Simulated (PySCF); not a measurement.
Gas-phase reaction: SiI₄ = SiI₂ + I₂

Energies from PySCF (xtb for GFN2), thermal terms from the rigid-rotor harmonic-oscillator model, ideal gas at 1 bar. † marks an energy on the PBE0/def2-TZVP geometry and frequencies; other levels use their own. MP2 and CCSD(T) freeze the core. All species are closed-shell singlets. I: scalar-relativistic def2 core potential, no spin-orbit coupling. MP2 isn't extrapolated to the basis-set limit; its ΔH°(298 K) is 298.2 kJ in def2-SVP and 329.1 kJ in def2-TZVPP. CCSD(T) isn't extrapolated to the basis-set limit. The harmonic model lacks anharmonicity and excited electronic states, which grow with temperature; levels with a mode under 35 cm⁻¹ are left out. Soft modes under 120 cm⁻¹ make the harmonic entropy rough for SiI₄, SiI₂.

ΔH° and ΔS° at 298 K: CCSD(T)/def2-SVP† 259 kJ, 167 J/K; GFN2-xTB 184 kJ, 163 J/K; MP2/def2-TZVPP† 329 kJ, 167 J/K.

### Question
With the heat capacities included, give log10 K (1 bar) at 600, 800, 1200, 1800, 2000 K from CCSD(T)/def2-SVP†, GFN2-xTB, MP2/def2-TZVPP†.

### Answer
```csv
T (K),CCSD(T)/def2-SVP†,GFN2-xTB,MP2/def2-TZVPP†
600,-13.9,-7.6,-20.0
800,-8.4,-3.7,-13.0
1200,-2.9,0.1,-6.0
1800,0.6,2.6,-1.4
2000,1.3,3.1,-0.5
```
